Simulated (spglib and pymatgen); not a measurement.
Space group I4₁/a, origin choice 1 (No. 88); a = 7.5211 Å, b = 7.5211 Å, c = 10.6196 Å, α = 90.00°, β = 90.00°, γ = 90.00°

| atom | site | symmetry | x | y | z |
|---|---|---|---|---|---|
| Nd | 8d | -1 | 0.2500 | 0.0000 | 0.3750 |
| Mo | 8c | -1 | 0.0000 | 0.2500 | 0.1250 |
| O | 16f | 1 | 0.2089 | 0.2087 | 0.0057 |
| O | 8e | 2.. | 0.0000 | 0.0000 | 0.2081 |
| O | 4b | -4.. | 0.0000 | 0.0000 | 0.5000 |

Q: What layers does a cut along (101) meet, and what is the surface unit cell?

A: Surface mesh 7.515 Å × 7.515 Å, angle 119.9°, area 48.94 Å². The stacking repeats (up to a lateral shift) every 6.138 Å. Layers (atoms within 0.1 Å grouped), per mesh:

| layer | height (Å) | atoms | formal charge | gap to next (Å) |
|---|---|---|---|---|
| 1 | 0.04 | O3 | -6 | 0.51 |
| 2 | 0.55 | Mo3 Nd | +15 | 0.51 |
| 3 | 1.06 | O3 | -6 | 1.53 |
| 4 | 2.60 | O3 | -6 | 0.25 |
| 5 | 2.85 | O | -2 | 0.77 |
| 6 | 3.62 | Mo Nd3 | +13 | 0.77 |
| 7 | 4.39 | O | -2 | 0.25 |
| 8 | 4.64 | O3 | -6 | 1.53 |

With formal charges Nd +3, Mo +4, O -2: every repeat unit of whole layers carries a dipole, Tasker type III (polar); the ideal cut needs charge compensation.

Structure: Materials Project mp-690122, relaxed with DFT. Analysis: spglib and pymatgen, 0.01 Å.
